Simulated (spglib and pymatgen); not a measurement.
Data:

```
CELL_PARAMETERS angstrom
     -2.22921     4.53569     6.56684
      2.22921    -4.53569     6.56684
      2.22921     4.53569    -6.56684
ATOMIC_POSITIONS crystal
  Nd 0.30139 0.30139 0.00000
  Nd 0.69861 0.69861 0.00000
  Nd 0.00000 0.00000 0.00000
  Zn 0.70040 0.33797 0.36243
  Zn 0.29960 0.66203 0.63757
  Zn 0.97554 0.33797 0.63757
  Zn 0.02446 0.66203 0.36243
  Zn 0.69841 0.50000 0.19841
  Zn 0.30159 0.50000 0.80159
  Zn 0.41590 0.13798 0.27792
  Zn 0.58410 0.86202 0.72208
  Zn 0.86006 0.13798 0.72208
  Zn 0.13994 0.86202 0.27792
  Zn 0.50000 0.00000 0.50000
```

Question: Find the space group, the conventional cell and the occupied Wyckoff positions.

Answer: Orthorhombic, point group mmm, Pearson symbol oI28; the primitive cell holds 14 atoms. Sites, in one of the equivalent choices of origin:

Space group Immm (No. 71); a = 4.4584 Å, b = 9.0714 Å, c = 13.1337 Å, α = β = γ = 90.00°

```tsv
atom	site	symmetry	x	y	z
Nd	4i	mm2	0.0000	0.0000	0.3014
Nd	2a	mmm	0.0000	0.0000	0.0000
Zn	8l	m..	0.0000	0.3624	0.3380
Zn	4h	m2m	0.0000	0.1984	0.5000
Zn	8l	m..	0.0000	0.2779	0.1380
Zn	2d	mmm	0.0000	0.5000	0.0000
```

Structure: Materials Project mp-1103818, relaxed with DFT. Analysis: spglib and pymatgen, 0.01 Å.
